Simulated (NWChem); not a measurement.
System: C₂H₅NOSi; SMILES C1=NC[SiH2]O1

```xyz
10

C      0.8357     1.1599     0.0000
N     -0.3865     1.5087     0.0000
C     -1.3041     0.3455     0.0000
Si    -0.1190    -1.1521     0.0000
O      1.2656    -0.1413     0.0000
H      1.6485     1.8824     0.0000
H     -1.9569     0.4035     0.8787
H     -1.9569     0.4035    -0.8787
H     -0.1146    -2.0081    -1.2129
H     -0.1146    -2.0081     1.2129
```
Atoms are numbered in this order, from 1.

All runs: NWChem. Pople sets run with spherical d functions. All runs use the structure optimised with B3LYP/6-31G* (spherical d). Level: B3LYP/6-31G* with SMD (1 M gas to 1 M solution), gas-phase geometry. Reactions with the solvent are ignored.

For solvent water:

```yaml
solvation free energy (kcal/mol): -4.0
cavity-dispersion-structure term (kcal/mol): 1.6
dipole in solution (D): 1.96
```

**Question.** What are these values for solvent toluene?

**Answer.** 
- solvation free energy (kcal/mol): -2.7
- cavity-dispersion-structure term (kcal/mol): -0.1
- dipole in solution (D): 1.74
